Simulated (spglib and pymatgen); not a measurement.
# Eu$_{2}$PI structure problem

Eu2PI: trigonal, a = 4.4103 Å, b = 4.4103 Å, c = 22.9101 Å, α = 90.00°, β = 90.00°, γ = 120.00°.

Task: Give the spacings of the planes (3 -2 0) and (-1 3 2) and the angle between them.

Result: d(3 -2 0) = 1.444 Å, d(-1 3 2) = 1.432 Å, angle between normals 119.7°; both lie in the zone [-4 -6 7].

Task: Give the spacings of the planes (1 -1 3) and (102) and the angle between them.

Result: d(1 -1 3) = 3.416 Å, d(102) = 3.623 Å, angle between normals 55.5°; both lie in the zone [-2 1 1].

Task: Give the spacings of the planes (3 -1 0) and (-2 1 2) and the angle between them.

Result: d(3 -1 0) = 1.444 Å, d(-2 1 2) = 2.165 Å, angle between normals 164.6°; both lie in the zone [-2 -6 1].

Coordinates from mp-569689 of the Materials Project (computed, not measured). Worked out with spglib and pymatgen to 0.01 Å.
